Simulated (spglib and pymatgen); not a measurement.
```
Cs2VHO4
1.0
    2.74797    -6.40362     0.00000
    2.74797     6.40362     0.00000
    0.00000     0.00000     9.04751
Cs V H O
4 2 2 8
Direct
  0.61582   0.38418   0.05103
  0.38418   0.61582   0.55103
  0.05964   0.94036   0.39576
  0.94036   0.05964   0.89576
  0.69600   0.30400   0.62278
  0.30400   0.69600   0.12278
  0.16945   0.83055   0.72175
  0.83055   0.16945   0.22175
  0.37110   0.62890   0.95880
  0.62890   0.37110   0.45880
  0.94080   0.61120   0.71938
  0.05920   0.38880   0.21938
  0.38880   0.05920   0.71938
  0.61120   0.94080   0.21938
  0.17219   0.82781   0.09013
  0.82781   0.17219   0.59013
```

Task: Compute the reciprocal basis b1, b2, b3 (a_i·b_j = 2π δ_ij).

Result: rows in 1/Å:
```
 1.1432  -0.4906   0.0000
 1.1432   0.4906   0.0000
 0.0000   0.0000   0.6945
```

Zone volume 0.7790 Å⁻³.

Task: How many irreducible k-points remain of a Γ-centred 9×9×5 mesh, with time reversal?

Result: 75 of 405.

Structure: Materials Project mp-1096946, relaxed with DFT. (spglib and pymatgen; tolerance 0.01 Å.)
